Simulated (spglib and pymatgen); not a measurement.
The cell below is in an arbitrary setting: basis, origin, orientation and order of atoms are not standard.

```cif
data_B6Ni20Sn3
_chemical_formula_sum 'B6 Ni20 Sn3'
_space_group_name_H-M_alt 'P 1'
_space_group_IT_number 1
_cell_length_a 10.67386
_cell_length_b 13.07276
_cell_length_c 7.54756
_cell_angle_alpha 106.779
_cell_angle_beta 45.000
_cell_angle_gamma 144.736
loop_
_space_group_symop_operation_xyz
  'x, y, z'
loop_
_atom_site_label
_atom_site_type_symbol
_atom_site_fract_x
_atom_site_fract_y
_atom_site_fract_z
_atom_site_occupancy
B1 B 0.64580 0.64156 0.42341 1
B2 B 0.29724 0.74252 0.32245 1
B3 B 0.19628 0.19204 0.87293 1
B4 B 0.74676 0.19204 0.87293 1
B5 B 0.19628 0.19204 0.42341 1
B6 B 0.74676 0.19204 0.32245 1
Ni1 Ni 0.13020 0.85072 0.87293 1
Ni2 Ni 0.15416 0.53336 0.53161 1
Ni3 Ni 0.13020 0.19204 0.21425 1
Ni4 Ni 0.31490 0.42096 0.41509 1
Ni5 Ni 0.47152 0.19204 0.21425 1
Ni6 Ni 0.78888 0.85072 0.21425 1
Ni7 Ni 0.78888 0.85072 0.55557 1
Ni8 Ni 0.81284 0.19204 0.53161 1
Ni9 Ni 0.15416 0.53336 0.19029 1
Ni10 Ni 0.08598 0.42096 0.87293 1
Ni11 Ni 0.81284 0.53336 0.53161 1
Ni12 Ni 0.47152 0.19204 0.53161 1
Ni13 Ni 0.62814 0.96312 0.87293 1
Ni14 Ni 0.81284 0.53336 0.87293 1
Ni15 Ni 0.39922 0.96312 0.33077 1
Ni16 Ni 0.31490 0.42096 0.87293 1
Ni17 Ni 0.62814 0.96312 0.33077 1
Ni18 Ni 0.85706 0.96312 0.87293 1
Ni19 Ni 0.13020 0.85072 0.21425 1
Ni20 Ni 0.54382 0.42096 0.41509 1
Sn1 Sn 0.22152 0.69204 0.87293 1
Sn2 Sn 0.47152 0.19204 0.87293 1
Sn3 Sn 0.72152 0.69204 0.87293 1
```

Task: Find the space group, the conventional cell and the occupied Wyckoff positions.

Result: Cubic, point group m-3m, Pearson symbol cF116; the primitive cell holds 29 atoms. Sites, in one of the equivalent choices of origin:

Space group Fm-3m (No. 225); a = 10.6739 Å, b = 10.6739 Å, c = 10.6739 Å, α = 90.00°, β = 90.00°, γ = 90.00°

| atom | site | symmetry | x | y | z |
|---|---|---|---|---|---|
| Ni | 48h | m.m2 | 0.0000 | 0.1707 | 0.1707 |
| Ni | 32f | .3m | 0.3855 | 0.3855 | 0.3855 |
| Sn | 8c | -43m | 0.2500 | 0.2500 | 0.2500 |
| Sn | 4a | m-3m | 0.0000 | 0.0000 | 0.0000 |
| B | 24e | 4m.m | 0.0000 | 0.0000 | 0.2752 |

The structure is the DFT-relaxed one (GGA, GGA+U or r2SCAN) of Materials Project entry mp-29724. Worked out with spglib and pymatgen to 0.01 Å.
